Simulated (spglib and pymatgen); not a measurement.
**Pr$_{3}$(SiNi$_{3}$)$_{2}$: a form to analyse**

```xyz
22
Lattice="-4.4739 4.4739 4.4739 4.4739 -4.4739 4.4739 4.4739 4.4739 -4.4739" Properties=species:S:1:pos:R:3 pbc="T T T"
Pr     0.0000     0.0000     6.4119
Pr     0.0000     0.0000     2.5359
Pr     6.4119     0.0000     0.0000
Pr     2.5359     0.0000     0.0000
Pr     0.0000     6.4119     0.0000
Pr     0.0000     2.5359     0.0000
Si     2.2370     2.2370    -2.2370
Si     2.2370    -2.2370     2.2370
Si     2.2370     2.2370     2.2370
Si    -2.2370     2.2370     2.2370
Ni     2.9591     2.9591     0.0000
Ni     1.5148     1.5148     4.4739
Ni     1.5148    -1.5148     4.4739
Ni    -1.5148     1.5148     4.4739
Ni     0.0000     2.9591     2.9591
Ni     4.4739     1.5148     1.5148
Ni     4.4739     1.5148    -1.5148
Ni     4.4739    -1.5148     1.5148
Ni     2.9591     0.0000     2.9591
Ni     1.5148     4.4739     1.5148
Ni    -1.5148     4.4739     1.5148
Ni     1.5148     4.4739    -1.5148
```

What is the symmetry of this crystal? Give space group, standard cell and sites.

Cubic, point group m-3m, Pearson symbol cI44; the primitive cell holds 22 atoms. Sites, in one of the equivalent choices of origin:

Space group Im-3m (No. 229); a = 8.948 Å, b = 8.948 Å, c = 8.948 Å, α = 90.00°, β = 90.00°, γ = 90.00°

```tsv
atom	site	symmetry	x	y	z
Pr	12e	4m.m	0.0000	0.0000	0.2834
Si	8c	.-3m	0.2500	0.2500	0.2500
Ni	24h	m.m2	0.0000	0.3307	0.3307
```

Structure: Materials Project mp-1191765, relaxed with DFT. (spglib and pymatgen; tolerance 0.01 Å.)
